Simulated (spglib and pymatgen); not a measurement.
Simulated powder pattern, Co Kα, λ = 1.79026 Å (kinematic, ideal powder, no thermal factors, no anomalous dispersion; the 14 strongest lines at most, above 1 %, up to 2θ = 90°):

```
2θ (°)  I/Imax (%)
------  ----------
20.20           33
30.11           55
31.90           27
35.37          100
38.06           17
43.46           23
47.12           38
49.85           26
52.93           13
60.28           15
62.60           21
63.50           20
74.01           20
74.83           18
```

### Question
Pick the candidate that matches the pattern.
(A) In6WO12, R-3, hexagonal axes (No. 148), a = b = 9.5350 Å, c = 8.9694 Å, α = β = 90.00°, γ = 120.00°
(B) Ba3W2O9, R-3c, hexagonal axes (No. 167), a = b = 10.2065 Å, c = 14.0142 Å, α = β = 90.00°, γ = 120.00°
(C) Y6WO12, R-3, hexagonal axes (No. 148), a = b = 9.7698 Å, c = 9.3214 Å, α = β = 90.00°, γ = 120.00°
(D) Sb2WO6, P2₁ (No. 4), a = 5.5575 Å, b = 4.9745 Å, c = 9.2544 Å, α = γ = 90.00°, β = 96.47°

### Answer
B, Ba3W2O9, R-3c, hexagonal axes (No. 167), a = b = 10.2065 Å, c = 14.0142 Å, α = β = 90.00°, γ = 120.00°

Other candidates: Y6WO12, DFT-relaxed, Materials Project mp-19005; Sb2WO6, DFT-relaxed, Materials Project mp-28918; In6WO12, DFT-relaxed, Materials Project mp-20099.

Coordinates from mp-18867 of the Materials Project (computed, not measured). Worked out with spglib and pymatgen to 0.01 Å.
